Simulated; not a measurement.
# Na2LiInF6: complex band structure, part 2 of 2

Aim: the decay constants that govern tunnelling through Na2LiInF6.

PBE DFT, plane waves, PAW files (the session's first sound run).

So far, gap on the k-mesh (eV): step 2 (band edges) 4.88.

### Step 5. Complex bands, plane (001), k-mesh 6×6×6

Level of this step: PBE DFT, plane waves, PAW files; complex bands by layer matching along the plane's normal.

The same for the (001) plane, at (0, 0) and (0.5, 0), to see how the decay depends on direction.

File input.yaml:

```yaml
crystal:
  lattice:
    - [5.7854062623, 0.0, 0.0]
    - [0.0, 5.7854062623, 0.0]
    - [2.8927031312, 2.8927031312, 4.0909]
  atoms:
    - { symbol: Na, position: [0.25, 0.75, 0.5] }
    - { symbol: Na, position: [0.75, 0.25, 0.5] }
    - { symbol: Li, position: [0.5, 0.5, 0.0] }
    - { symbol: In, position: [0.0, 0.0, 0.0] }
    - { symbol: F, position: [0.74532, 0.74532, 0.50936] }
    - { symbol: F, position: [0.74532, 0.25468, 0.0] }
    - { symbol: F, position: [0.25468, 0.25468, 0.49064] }
    - { symbol: F, position: [0.25468, 0.25468, 0.0] }
    - { symbol: F, position: [0.74532, 0.74532, 0.0] }
    - { symbol: F, position: [0.25468, 0.74532, 0.0] }
kpoints:
  mp_grid: { grid: [6, 6, 6] }
scf:
  occupations: { method: fixed }
hamiltonian:
  xc: pbe
output:
  eigenvalues: true
  transmission:
    leads: [[0, 0]]
    kpoints: [[0.0, 0.0], [0.5, 0.0]]
    e_range: [-1.0, 5.88]
    de: 0.14
```

Run with:

```sh
$ dft run input.yaml --threads 2 --pin off --max-ram 4096MiB --backend cpu --events-out ev --progress --plain --runs-dir out
```

Numbers of over 12 decimals in the logs are rounded to 6 here.

The log of the run:

```text
[...]
Crystal: 10 atoms, lattice volume = 136.926 Å³
Basis set: ecut = 420 eV, 2685 PW (Γ)
Bands: 48, of which v1, the nominal top of the filled ones, is band 38 counted from 1 (37 counted from 0)
Symmetry: 48 space group operations
[...]
k-points: 16 of 216
[...]
SCF iter   1: F=—  HF=-13635.207904 eV  |F-HF|=—  |Δ(HF+E_count)|=         —  Δρ=1.21e-3  dr2=2.53e-3  ethr=1.77e-3  ⟨swp⟩=4.6  Hψ=2699  notcnv=0  defer=120
[...]
SCF iter   6: F=-13635.206911 eV  HF=-13635.206911 eV  |F-HF|=5.25e-9  |Δ(HF+E_count)|=   2.53e-7  Δρ=5.18e-6  dr2=2.81e-8  ethr=1.32e-10  ⟨swp⟩=8.5  Hψ=3634  notcnv=0
SCF 1 converged in 6 iterations: F = -13635.206911 eV  dr2 = 2.81e-8
[...]
transmission: 6 of 12 steps passed
transmission: 12 of 12 steps passed
SCF converged after 6 iterations
Free energy (F): -13635.206911 eV
[...]
Internal energy: -13635.206911 eV  (E = F + TS)
E sigma→0 (E₀):  -13635.206911 eV
Fermi energy:    0.991781 eV
[...]
--- Band table (eV; the first three rows and the last of 16) ---
  k-point 0: bands = [... 34 lower, 0.8642, 0.9918, 0.9918, 0.9918, 5.8677, 9.9953, 10.7297, 11.7825, ... 6 higher]
  k-point 1: bands = [... 34 lower, 0.8627, 0.8679, 0.8679, 0.9896, 6.2484, 9.8161, 10.7532, 11.4850, ... 6 higher]
  k-point 2: bands = [... 34 lower, 0.5606, 0.5606, 0.8599, 0.9856, 7.1491, 9.5055, 10.7878, 11.0932, ... 6 higher]
  k-point 15: bands = [... 34 lower, 0.5267, 0.7025, 0.7587, 0.8220, 7.6919, 9.2926, 9.8115, 10.9403, ... 6 higher]
--- Transmission ---
  basis      : 293 plane waves across, 6 finite elements along
  points     : 2, as listed
[...]
crystal 0  : Li1In1F6Na2, at the sites [0, 0], period 4.0909 Å: whole cells are its period
[...]
channels       : 0.000000e0 a spin
[...]
slowest decay  : 0.4919 /Å at (0.0000, 0.0000)
```

The job ended after 2.3 min (2 threads of Arm Neoverse N1, shared host; peak memory 1 GiB).

Numbers from this step:

- decay constant at the filling level, zone centre: 0.4919 Å⁻¹
- decay constant at the filling level, slowest listed point: 0.4919 Å⁻¹

K parallel (0, 0); values up to 1.5 1/Å, a degenerate pair printed once or twice; energies at which all values exceed this have no row. The Im kz of the slowest decaying states by energy, zero at the highest filled level on the SCF mesh:

| energy (eV) | decay 1 (Å⁻¹) | decay 2 (Å⁻¹) | decay 3 (Å⁻¹) | decay 4 (Å⁻¹) |
| --- | --- | --- | --- | --- |
| -1.000 | 0.0615 | 0.446 | 0.564 | 0.765 |
| -0.440 | 0.0544 | 0.177 | 0.367 | 0.885 |
| -0.020 | 0.178 | 0.282 | 0.485 | 0.646 |
| 0.540 | 0.397 | 0.488 | 0.782 | 0.874 |
| 0.960 | 0.460 | 0.621 | 0.838 | 0.962 |
| 1.520 | 0.511 | 0.742 | 0.886 | 1.01 |
| 1.940 | 0.508 | 0.562 | 0.810 | 0.909 |
| 2.500 | 0.492 | 0.613 | 0.880 | 0.930 |
| 3.060 | 0.458 | 0.654 | 0.934 | 0.941 |
| 3.480 | 0.419 | 0.682 | 0.946 | 0.966 |
| 4.040 | 0.342 | 0.722 | 0.946 | 0.985 |
| 4.460 | 0.250 | 0.765 | 0.943 | 0.968 |
| 5.020 | 0.824 | 0.936 | 0.950 | 1.03 |
| 5.440 | 0.793 | 0.928 | 0.931 | 1.02 |

K parallel (0.5, 0); values up to 1.5 1/Å, a degenerate pair printed once or twice; energies at which all values exceed this have no row. The Im kz of the slowest decaying states by energy, zero at the highest filled level on the SCF mesh:

| energy (eV) | decay 1 (Å⁻¹) | decay 2 (Å⁻¹) | decay 3 (Å⁻¹) | decay 4 (Å⁻¹) |
| --- | --- | --- | --- | --- |
| -1.00 | 0.260 | 0.278 | 0.615 | 0.705 |
| -0.72 | 0.0892 | 0.789 | 0.889 | 1.40 |
| -0.44 | 0.0423 | 0.985 | 0.988 | 1.05 |
| -0.16 | 0.110 | 0.300 | 0.979 | 1.05 |
| -0.02 | 0.238 | 0.377 | 0.541 | 0.891 |
| 0.12 | 0.381 | 0.417 | 0.640 | 0.873 |
| 0.40 | 0.522 | 0.728 | 0.907 | 1.13 |
| 0.68 | 0.610 | 0.794 | 0.934 | 1.15 |
| 0.96 | 0.679 | 0.848 | 0.955 | 1.11 |
| 1.24 | 0.735 | 0.892 | 0.972 | 1.05 |
| 1.52 | 0.779 | 0.929 | 0.985 | 1.01 |
| 1.80 | 0.813 | 0.962 | 0.969 | 0.995 |
| 2.08 | 0.840 | 0.940 | 0.990 | 1.00 |
| 2.36 | 0.860 | 0.916 | 1.01 | 1.01 |
| 2.50 | 0.868 | 0.905 | 1.01 | 1.03 |
| 2.78 | 0.882 | 0.884 | 1.01 | 1.05 |
| 3.06 | 0.862 | 0.894 | 1.02 | 1.07 |
| 3.34 | 0.839 | 0.903 | 1.02 | 1.09 |
| 3.62 | 0.813 | 0.912 | 1.01 | 1.10 |
| 3.90 | 0.784 | 0.919 | 1.01 | 1.12 |
| 4.18 | 0.751 | 0.912 | 0.940 | 1.01 |
| 4.46 | 0.713 | 0.873 | 0.991 | 1.00 |
| 4.74 | 0.669 | 0.854 | 0.996 | 1.02 |
| 5.02 | 0.619 | 0.840 | 0.988 | 1.05 |
| 5.30 | 0.559 | 0.828 | 0.979 | 1.07 |
| 5.58 | 0.484 | 0.818 | 0.969 | 1.09 |
| 5.86 | 0.384 | 0.807 | 0.958 | 1.11 |

At the listed wavevectors the last open channel is at -0.02 eV and the next at +4.88 eV on the grid. At +2.50 eV, the grid energy nearest the filling level (the middle of the gap on the SCF mesh), the slowest state at the listed wavevectors decays with κ = 0.492 Å⁻¹, its amplitude falling by e over 2.0 Å; the first such run, plane (111), gave 0.475 Å⁻¹.

### Step 6. A check of the settings

This step: PBE DFT, plane waves, PAW files; complex bands by layer matching along the plane's normal; changed: scf.mixing.algorithm = "msr1", scf.mixing.beta = 0.5, scf.occupations.method = "cold", scf.occupations.width = 0.15.

This run repeats an earlier one, its twin (the complex run, plane (111)), with four settings changed (scf.occupations.method, scf.occupations.width, scf.mixing.algorithm, scf.mixing.beta; files written aside). It is meant to test how the run responds to these settings. Where the input is shown as a difference, that is against the step before, not the twin.

File input.yaml:

```yaml
crystal:
  lattice:
    - [5.7854062623, 0.0, 0.0]
    - [2.8927031312, 5.0103087944, 0.0]
    - [2.8927031312, 1.6701029315, 4.7237644325]
  atoms:
    - { symbol: Na, position: [0.75, 0.75, 0.75] }
    - { symbol: Na, position: [0.25, 0.25, 0.25] }
    - { symbol: Li, position: [0.5, 0.5, 0.5] }
    - { symbol: In, position: [0.0, 0.0, 0.0] }
    - { symbol: F, position: [0.74532, 0.25468, 0.25468] }
    - { symbol: F, position: [0.25468, 0.25468, 0.74532] }
    - { symbol: F, position: [0.25468, 0.74532, 0.74532] }
    - { symbol: F, position: [0.25468, 0.74532, 0.25468] }
    - { symbol: F, position: [0.74532, 0.25468, 0.74532] }
    - { symbol: F, position: [0.74532, 0.74532, 0.25468] }
kpoints:
  mp_grid: { grid: [5, 5, 5] }
scf:
  occupations: { method: cold, width: 0.15 }
  mixing: { algorithm: msr1, beta: 0.5 }
hamiltonian:
  xc: pbe
output:
  eigenvalues: true
  transmission:
    leads: [[0, 0]]
    kpoints: [[0.0, 0.0], [0.5, 0.0]]
    e_range: [-1.0, 5.88]
    de: 0.17
```

The log of the run:

```text
[...]
Crystal: 10 atoms, lattice volume = 136.926 Å³
Basis set: ecut = 420 eV, 2685 PW (Γ)
Bands: 48, of which v1, the nominal top of the filled ones, is band 38 counted from 1 (37 counted from 0)
Symmetry: 48 space group operations
[...]
k-points: 10 of 125
[...]
SCF iter   1: F=—  HF=-13635.207852 eV  |F-HF|=—  |Δ(HF+E_count)|=         —  Δρ=1.21e-3  dr2=2.55e-3  ethr=1.77e-3  ⟨swp⟩=6.5  Hψ=1993  notcnv=0  defer=13
[...]
SCF iter   6: F=-13635.206878 eV  HF=-13635.206878 eV  |F-HF|=4.87e-9  |Δ(HF+E_count)|=   2.10e-7  S|Δr|=    0.00e0  Δρ=5.11e-6  dr2=2.88e-8  ethr=1.32e-10  ⟨swp⟩=9.2  Hψ=1705  notcnv=0
SCF 1 converged in 6 iterations: F = -13635.206878 eV  dr2 = 2.88e-8
[...]
transmission: 9 of 18 steps passed
transmission: 18 of 18 steps passed
SCF converged after 6 iterations
Stability not checked: this state was not tested for a lower state beside it, because cold or Methfessel-Paxton smearing, or corrected tetrahedra, fill the levels in a way that the test cannot read (fill_not_monotonic; see scf.lower_state_search)
Free energy (F): -13635.206878 eV
[...]
Internal energy: -13635.206878 eV  (E = F + TS)
E sigma→0 (E₀):  -13635.206878 eV
Fermi energy:    3.540193 eV
Step filling:    the computed levels leave a gap of 4.8759 eV = 32.5 smearing widths at the electron count; against every level under it full and every level over it empty, smearing changes F+E_penalty+E_count by -1.34e-118 meV and its σ→0 estimate by -2.31e-115 meV
[...]
--- Band table (eV; the first three rows and the last of 10) ---
  k-point 0: bands = [... 34 lower, 0.8642, 0.9918, 0.9918, 0.9918, 5.8677, 9.9953, 10.7297, 11.7825, ... 6 higher]
  k-point 1: bands = [... 34 lower, 0.7349, 0.9324, 0.9324, 0.9366, 6.2693, 9.7218, 10.6437, 11.8324, ... 6 higher]
  k-point 2: bands = [... 34 lower, 0.6489, 0.7957, 0.8806, 0.8806, 7.1035, 8.9980, 10.4675, 11.9093, ... 6 higher]
  k-point 9: bands = [... 34 lower, 0.4976, 0.6622, 0.7928, 0.8352, 7.6653, 9.4002, 9.8298, 10.8205, ... 6 higher]
--- Transmission ---
  basis      : 253 plane waves across, 9 finite elements along
  points     : 2, as listed
[...]
channels       : 0.000000e0 a spin
[...]
slowest decay  : 0.4699 /Å at (0.0000, 0.0000)
```

The job ended after 2.8 min (2 threads; peak memory 0.8 GiB).

Numbers from this step:

- Fermi energy: 3.540 eV
- level to which the leads are filled: 0 eV from the Fermi level
- decay constant at the filling level, zone centre: 0.4699 Å⁻¹
- decay constant at the filling level, slowest listed point: 0.4699 Å⁻¹

K parallel (0, 0); values up to 1.5 1/Å, a degenerate pair printed once or twice; energies at which all values exceed this have no row. The Im kz of the slowest decaying states by energy, zero at the Fermi level:

| energy (eV) | decay 1 (Å⁻¹) | decay 2 (Å⁻¹) | decay 3 (Å⁻¹) | decay 4 (Å⁻¹) |
| --- | --- | --- | --- | --- |
| -1.00 | 0.476 | 0.574 | 0.880 | 0.987 |
| -0.66 | 0.481 | 0.611 | 0.919 | 0.990 |
| -0.49 | 0.481 | 0.627 | 0.936 | 0.991 |
| -0.15 | 0.475 | 0.654 | 0.967 | 0.991 |
| 0.02 | 0.470 | 0.665 | 0.981 | 0.991 |
| 0.36 | 0.454 | 0.685 | 0.982 | 0.996 |
| 0.70 | 0.430 | 0.701 | 0.963 | 1.01 |
| 0.87 | 0.415 | 0.708 | 0.956 | 1.01 |
| 1.21 | 0.378 | 0.720 | 0.942 | 1.02 |
| 1.38 | 0.354 | 0.725 | 0.935 | 1.02 |
| 1.72 | 0.294 | 0.732 | 0.920 | 1.02 |
| 2.06 | 0.202 | 0.737 | 0.904 | 1.02 |
| 2.23 | 0.124 | 0.739 | 0.895 | 1.02 |
| 2.57 | 0.741 | 0.877 | 1.03 | 1.13 |
| 2.74 | 0.741 | 0.868 | 1.03 | 1.14 |
| 3.08 | 0.739 | 0.848 | 1.03 | 1.16 |
| 3.42 | 0.736 | 0.827 | 1.04 | 1.14 |
| 3.59 | 0.734 | 0.817 | 1.05 | 1.11 |
| 3.93 | 0.0996 | 0.728 | 0.794 | 1.06 |
| 4.10 | 0.134 | 0.724 | 0.782 | 1.05 |
| 4.44 | 0.161 | 0.715 | 0.758 | 1.03 |
| 4.78 | 0.152 | 0.704 | 0.734 | 1.01 |
| 4.95 | 0.133 | 0.698 | 0.723 | 0.996 |
| 5.29 | 0.684 | 0.705 | 0.964 | 1.31 |
| 5.46 | 0.676 | 0.701 | 0.896 | 0.990 |
| 5.80 | 0.658 | 0.733 | 1.02 | 1.30 |

K parallel (0.5, 0); values up to 1.5 1/Å, a degenerate pair printed once or twice; energies at which all values exceed this have no row. Im kz of the slowest decaying states against energy, zero at the Fermi level:

```csv
energy (eV),decay 1 (Å⁻¹),decay 2 (Å⁻¹),decay 3 (Å⁻¹),decay 4 (Å⁻¹)
-1.00,0.622,0.684,0.849,0.876
-0.66,0.648,0.725,0.897,0.915
-0.49,0.659,0.743,0.918,0.932
-0.15,0.675,0.774,0.956,0.966
0.02,0.681,0.788,0.973,0.983
0.36,0.688,0.812,1.00,1.02
0.70,0.691,0.831,1.03,1.05
0.87,0.690,0.839,1.05,1.07
1.21,0.684,0.853,1.07,1.10
1.38,0.678,0.858,1.09,1.12
1.72,0.662,0.867,1.11,1.17
2.06,0.639,0.872,1.14,1.19
2.23,0.623,0.873,1.16,1.19
2.57,0.585,0.873,1.17,1.19
2.74,0.562,0.872,1.16,1.19
3.08,0.504,0.866,1.14,1.19
3.42,0.422,0.857,1.10,1.20
3.59,0.362,0.850,1.08,1.20
3.93,0.402,0.834,1.05,1.21
4.10,0.390,0.824,1.03,1.21
4.44,0.159,0.347,0.800,0.994
4.78,0.226,0.278,0.769,0.960
4.95,0.229,0.230,0.752,0.942
5.29,0.195,0.712,0.907,1.21
5.46,0.146,0.689,0.889,1.21
5.80,0.0561,0.636,0.852,1.20
```

The filling level or the zero moved, so the decay constant is read at +0.02 eV here and at +2.40 eV in the twin, and the two can't be compared directly.

### Step 7. Outcome

* band gap: 4.88 eV
* least decay constant at mid-gap, normal to (111): 0.475 Å⁻¹
* least decay constant at mid-gap, normal to (001): 0.492 Å⁻¹
* least decay constant on a mesh, normal to (111): 0.474 Å⁻¹

**Reading.** With PBE, the slowest decay at the wavevectors tried is κ = 0.475 Å⁻¹, normal to (111). Through such a film the transmission near mid-gap falls as exp(−2κd), a factor of ten every 2.4 Å. The directions tried decay at nearly the same rate. A free electron under a barrier of half the gap would need a mass of 0.35 mₑ to decay at this rate. A semilocal functional narrows gaps, so real decay constants are likely larger.

[Logs are printed without paths, hosts, clocks, repeated set-up lines and the standing remarks that a program may print on its own settings, such as how far it seeks lower states.]

[Hosts, paths, dates, database ids (printed as entryN), source tags and the programs' standing remarks are cut or masked in the printed files.]
